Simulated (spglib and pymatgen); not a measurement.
Rb(WO3)3: a form to analyse

```
CELL_PARAMETERS angstrom
      3.76133    -6.54326     0.00000
      3.76133     6.54326     0.00000
      0.00000     0.00000     7.79446
ATOMIC_POSITIONS crystal
  Rb 0.50000 0.50000 0.25000
  Rb 0.50000 0.50000 0.75000
  W  0.50000 0.00000 0.00000
  W  0.00000 0.50000 0.50000
  W  0.00000 0.00000 0.00000
  W  0.00000 0.00000 0.50000
  W  0.50000 0.00000 0.50000
  W  0.00000 0.50000 0.00000
  O  0.00000 0.50000 0.24100
  O  0.00000 0.50000 0.75900
  O  0.50000 0.00000 0.25900
  O  0.50000 0.00000 0.74100
  O  0.00000 0.00000 0.75000
  O  0.00000 0.00000 0.25000
  O  0.28900 0.07880 0.50000
  O  0.71100 0.92120 0.50000
  O  0.07880 0.28900 0.00000
  O  0.92120 0.71100 0.00000
  O  0.71010 0.28910 0.00000
  O  0.28990 0.71090 0.00000
  O  0.28910 0.71010 0.50000
  O  0.71090 0.28990 0.50000
  O  0.28460 0.07920 0.00000
  O  0.71540 0.92080 0.00000
  O  0.07920 0.28460 0.50000
  O  0.92080 0.71540 0.50000
```

Problem. Give it as an XYZ file.

Solution. 
```xyz
26
Lattice="3.7613 -6.5433 0.0000 3.7613 6.5433 0.0000 0.0000 0.0000 7.7945" Properties=species:S:1:pos:R:3 pbc="T T T"
Rb     3.7613     0.0000     1.9486
Rb     3.7613     0.0000     5.8458
W      1.8807    -3.2716     0.0000
W      1.8807     3.2716     3.8972
W      0.0000     0.0000     0.0000
W      0.0000     0.0000     3.8972
W      1.8807    -3.2716     3.8972
W      1.8807     3.2716     0.0000
O      1.8807     3.2716     1.8785
O      1.8807     3.2716     5.9160
O      1.8807    -3.2716     2.0188
O      1.8807    -3.2716     5.7757
O      0.0000     0.0000     5.8458
O      0.0000     0.0000     1.9486
O      1.3834    -1.3754     3.8972
O      6.1392     1.3754     3.8972
O      1.3834     1.3754     0.0000
O      6.1392    -1.3754     0.0000
O      3.7583    -2.7547     0.0000
O      3.7643     2.7547     0.0000
O      3.7583     2.7547     3.8972
O      3.7643    -2.7547     3.8972
O      1.3684    -1.3440     0.0000
O      6.1543     1.3440     0.0000
O      1.3684     1.3440     3.8972
O      6.1543    -1.3440     3.8972
```

The structure is the DFT-relaxed one (GGA, GGA+U or r2SCAN) of Materials Project entry mp-1179800. Analysis: spglib and pymatgen, 0.01 Å.
